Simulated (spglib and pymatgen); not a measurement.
## In₂Ni₃S₂ in R-3m

Space group R-3m, hexagonal axes (No. 166); a = b = 5.378 Å, c = 13.482 Å, α = β = 90.00°, γ = 120.00°

| atom | site | symmetry | x | y | z |
|---|---|---|---|---|---|
| In | 3b | -3m | 0.0000 | 0.0000 | 0.5000 |
| In | 3a | -3m | 0.0000 | 0.0000 | 0.0000 |
| Ni | 9d | .2/m | 0.5000 | 0.5000 | 0.5000 |
| S | 6c | 3m | 0.0000 | 0.0000 | 0.2769 |

In the conventional cell, repeated periodically, the In atom at (0.0000, 0.0000, 0.5000) of the first cell is replaced by Sc; no atom relaxes.

Q: Give the symmetry of the changed crystal and its independent sites.

A: Trigonal, point group -3m (order 12, from 12), Pearson symbol hP21. (No energy is implied.) Sites in one of the equivalent settings:

Space group P-3m1 (No. 164); a = b = 5.3777 Å, c = 13.4821 Å, α = β = 90.00°, γ = 120.00°

```json
[
 {"atom": "In", "site": "2d", "symmetry": "3m.", "x": "0.3333", "y": "0.6667", "z": "0.1667"},
 {"atom": "In", "site": "1a", "symmetry": "-3m.", "x": "0.0000", "y": "0.0000", "z": "0.0000"},
 {"atom": "Ni", "site": "6i", "symmetry": ".m.", "x": "0.3333", "y": "0.1667", "z": "0.1667"},
 {"atom": "S", "site": "2c", "symmetry": "3m.", "x": "0.0000", "y": "0.0000", "z": "0.2769"},
 {"atom": "S", "site": "2d", "symmetry": "3m.", "x": "0.6667", "y": "0.3333", "z": "0.0564"},
 {"atom": "In", "site": "2d", "symmetry": "3m.", "x": "0.6667", "y": "0.3333", "z": "0.3333"},
 {"atom": "Sc", "site": "1b", "symmetry": "-3m.", "x": "0.0000", "y": "0.0000", "z": "0.5000"},
 {"atom": "Ni", "site": "3f", "symmetry": ".2/m.", "x": "0.5000", "y": "0.5000", "z": "0.5000"},
 {"atom": "S", "site": "2d", "symmetry": "3m.", "x": "0.3333", "y": "0.6667", "z": "0.3897"}
]
```

The structure is the DFT-relaxed one (GGA, GGA+U or r2SCAN) of Materials Project entry mp-20708. (spglib and pymatgen; tolerance 0.01 Å.)
